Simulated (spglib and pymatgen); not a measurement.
Film: TlHPd3, Pm-3m (No. 221), a = b = c = 4.0980 Å, α = β = γ = 90.00°.

Substrate: AlN, P6₃mc (No. 186), a = b = 3.1286 Å, c = 5.0170 Å, α = β = 90.00°, γ = 120.00°; face (100).

**Question.** How well do low-index faces of TlHPd3 match AlN (100)? Give a small common cell within about 3 % in length and 1 % in angle.

**Answer.** This is not unique; one that fits is lattice matching after Zur and McGill, cells up to 250 Å², about 3 % in length and 1 % in angle, strain as put on the film; geometry alone, chemistry at the interface ignored.

```json
[
 {"film face": "(001)", "film meshes": "none", "substrate meshes": "–", "area (Å²)": "–", "side 1 (Å)": "–", "side 2 (Å)": "–", "angle (°)": "–", "strain 1 (%)": "–", "strain 2 (%)": "–"},
 {"film face": "(110)", "film meshes": "9", "substrate meshes": "14", "area (Å²)": "219.7", "side 1 (Å)": "10.03", "side 2 (Å)": "21.90", "angle (°)": "90.0", "strain 1 (%)": "-0.0", "strain 2 (%)": "+2.8"},
 {"film face": "(111)", "film meshes": "none", "substrate meshes": "–", "area (Å²)": "–", "side 1 (Å)": "–", "side 2 (Å)": "–", "angle (°)": "–", "strain 1 (%)": "–", "strain 2 (%)": "–"},
 {"film face": "(211)", "film meshes": "none", "substrate meshes": "–", "area (Å²)": "–", "side 1 (Å)": "–", "side 2 (Å)": "–", "angle (°)": "–", "strain 1 (%)": "–", "strain 2 (%)": "–"}
]
```

AlN: Structure: Materials Project mp-661, relaxed with DFT.

Structure: Materials Project mp-1068746, relaxed with DFT. Analysis: spglib and pymatgen, 0.01 Å.
